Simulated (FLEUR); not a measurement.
A self-consistent single point of Lu (P-1, 2 atoms in the cell) with FLEUR.

Level of theory: PBE, all-electron FLAPW (FLEUR), scalar-relativistic valence run with FLEUR.

The change in words: atoms moved at random. Reference geometry:
```xyz
2
Lattice="1.7500 -3.0311 0.0000 1.7500 3.0311 0.0000 0.0000 0.0000 5.5500" Properties=species:S:1:pos:R:3 pbc="T T T"
Lu     1.7500     1.0104     1.3875
Lu     1.7500    -1.0104     4.1625
```

Reference input (self-consistent single point, DFT, PBE, all-electron FLAPW (FLEUR), scalar-relativistic valence): Kmax = 3.8 1/bohr; GmaxXC = 15.2 1/bohr; xcFunctional = pbe; jspins = 1; l_soc = F; mode = gauss; fermiSmearingEnergy = 0.00734986 Htr; mesh (inpgen div1-3) = 10 10 6; inpgen gamma flag = true; Gmax = 15.2 1/bohr; numbands = 0; maxIterBroyd = 25. This run's input differs from it in these lines:

```diff
@@ -3,4 +3,4 @@
 &input film=f /
-3.3070207163 -5.7279279024 0.0000000000
-3.3070207163 5.7279279024 0.0000000000
+3.3070207654 -5.7279279874 0.0000000000
+3.3070207654 5.7279279874 0.0000000000
 0.0000000000 0.0000000000 10.4879799917
@@ -10,4 +10,4 @@
 2
-71 0.3333333333 0.6666666667 0.2500000000
-71 0.6666666667 0.3333333333 0.7500000000
+71 0.3270000000 0.6583570000 0.2532680000
+71 0.6730000000 0.3416430000 0.7467320000
 
@@ -43,4 +43,4 @@
          <bravaisMatrix>
-            <row-1>    3.3070207162999998    -5.7279279024000003     0.0000000000000000</row-1>
-            <row-2>    3.3070207162999998     5.7279279024000003     0.0000000000000000</row-2>
+            <row-1>    3.3070207653999999    -5.7279279874000002     0.0000000000000000</row-1>
+            <row-2>    3.3070207653999999     5.7279279874000002     0.0000000000000000</row-2>
             <row-3>    0.0000000000000000     0.0000000000000000    10.4879799916999996</row-3>
@@ -66,4 +66,4 @@
       <atomGroup species="Lutetium (Lu)">
-         <relPos label="                   1">1.000/3.000 -1.000/3.000 1.000/4.000</relPos>
-         <relPos label="                   2">-1.000/3.000 1.000/3.000 -1.000/4.000</relPos>
+         <relPos label="                   1">.3270000000 -.3416430000 .2532680000</relPos>
+         <relPos label="                   2">-.3270000000 .3416430000 -.2532680000</relPos>
          <force calculate="T" relaxXYZ="TTT"/>
```

Output, abridged:

```
 Iteration:     1   Distance:       7.72716223 me/bohr^3
 Iteration:     2   Distance:       6.67116163 me/bohr^3
 Iteration:     3   Distance:       3.66070204 me/bohr^3
 Iteration:     4   Distance:       1.31103096 me/bohr^3
 Iteration:     5   Distance:       0.88842551 me/bohr^3
   [... 7 lines left out ...]
 Iteration:    13   Distance:       0.00059606 me/bohr^3
 Iteration:    14   Distance:       0.00003997 me/bohr^3
 Iteration:    15   Distance:       0.00003057 me/bohr^3
 Iteration:    16   Distance:       0.00000883 me/bohr^3
 Reset of history
 Run finished successfully
 Stop message:
   Structural relaxation: new displacements generated

[file out, last iteration]
             iter=     17
[...]
          total density-effective poten   -5.0339457387E+04
          total charge density-energy d   -6.0455868285E+02
 Updated energy parameters for spin:           1
[...]
 fermi energy and band-weighting factors:

[...]
FERMIE:
          first approx. to ef    (T=0)  :   0.290269 htr   (energy of the highest occ. eigenvalue)
          number of occ. states  (T=0)  :       7599
          first approx. to seigv (T=0)  : -11.123113 htr
          sum of weights of occ. states :  25.000000
          sum of semicore charge        :   0.000000 e
          fermi energy=   0.29077 har   work function=  -7.91214 ev
          number of valence electrons=  50.00000
   [... lines left out ...]
     k-point=   79
     k-point=   80
     k-point=   81
     k-point=   82
     k-point=   83
     k-point=   84
     k-point=   85
     k-point=   86
     k-point=   87
     k-point=   88
     k-point=   89
     k-point=   90
     k-point=   91
     k-point=   92
     k-point=   93
     k-point=   94
     k-point=   95
     k-point=   96
     k-point=   97
     k-point=   98
      0.003 0.003 0.003 0.003 0.003 0.003 0.003 0.003 0.002 0.
```

The run converged in 16 iterations. FLEUR gives forces in its relaxation mode, with a further iteration, so its stop message speaks of a relaxation. Against the reference run the total energy goes up by 2.5 meV/atom and the largest force goes from 0.000 to 0.172 eV/Å.

The starting cell has typed, rounded lattice constants, without a prior relaxation at this level. For this run, on top of that: atoms moved at random. Values depend on the basis (sphere radii, cutoffs, local orbitals), which need not be converged.

Cost on one core of a shared machine: roughly 8 min.
